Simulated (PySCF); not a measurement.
Gas-phase reaction: N + SiHCl3 + H = SiCl3NH2

Computed with PySCF (xtb for GFN2) and rigid-rotor harmonic-oscillator thermochemistry at 1 bar. † marks an energy on the PBE0/def2-TZVP geometry and frequencies; other levels use their own. MP2 and CCSD(T) freeze the core. 6-31G* has spherical d functions here. Open shells (unrestricted): N (multiplicity 4), H (multiplicity 2); the rest are closed-shell singlets. GFN2 has no spin-polarisation term. B3LYP is the form with VWN-RPA correlation. SiCl3NH2: computed as isolated molecules; such fragments, hydroxides, amides, oligomers or adducts are transient or little studied in the gas. MP2 isn't extrapolated to the basis-set limit; its ΔH°(298 K) is -727.7 kJ in def2-SVP and -784.9 kJ in def2-TZVPP. CCSD(T) isn't extrapolated to the basis-set limit; its ΔH°(298 K) is -708.0 kJ in def2-SVP and -761.6 kJ in def2-TZVPP. The harmonic model lacks anharmonicity and excited electronic states, which grow with temperature; levels with a mode under 35 cm⁻¹ are left out. Internal rotation in SiCl3NH2 is treated as a harmonic vibration of one conformer, which makes the entropy rough.

ΔH° and ΔS° at 298 K: B3LYP/6-31G* -763 kJ, -224 J/K; BLYP/def2-TZVP† -790 kJ, -223 J/K; CCSD(T)/def2-SVP† -708 kJ, -223 J/K; GFN2-xTB -1121 kJ, -221 J/K; MP2/def2-SVP† -728 kJ, -223 J/K.

**Question.** With the heat capacities included, give log10 K (1 bar) at 600, 800, 1000, 1600, 2500 K from B3LYP/6-31G*, BLYP/def2-TZVP†, CCSD(T)/def2-SVP†, GFN2-xTB, MP2/def2-SVP†.

**Answer.** 
```csv
T (K),B3LYP/6-31G*,BLYP/def2-TZVP†,CCSD(T)/def2-SVP†,GFN2-xTB,MP2/def2-SVP†
600,54.6,57.0,49.9,85.9,51.6
800,37.9,39.8,34.4,61.4,35.7
1000,27.9,29.4,25.1,46.7,26.1
1600,12.8,13.8,11.1,24.6,11.7
2500,3.8,4.4,2.7,11.4,3.1
```
